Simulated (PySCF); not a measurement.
ReO₂F, SMILES [Re](=[O])(=[O])[F] (connectivity only; charge and spin as stated), neutral, multiplicity 3.

Geometry optimised at PBE-D3(BJ)/def2-TZVP. The spin state was assumed, not searched. The def2 effective core potentials stand for the cores of Re; spin–orbit coupling is left out.

All values below come from PBE-D3(BJ)/def2-TZVP run with PySCF.

Frequencies are harmonic and unscaled.

Task: Give all harmonic wavenumbers and intensities. (The exact figures need the calculation; the answer reports its results.)

Result: 
| mode | ν (cm⁻¹) | IR (km/mol) | moving atoms (share of kinetic energy) |
|---|---|---|---|
| 1 | 101 | 17.1 | O 60 %, Re 21 %, F 19 % |
| 2 | 161 | 7.9 | F 52 %, O 39 %, Re 10 % |
| 3 | 287 | 0.5 | O 89 % |
| 4 | 649 | 86.3 | F 88 %, Re 11 % |
| 5 | 940 | 217.3 | O 88 %, Re 12 % |
| 6 | 998 | 34.4 | O 96 % |
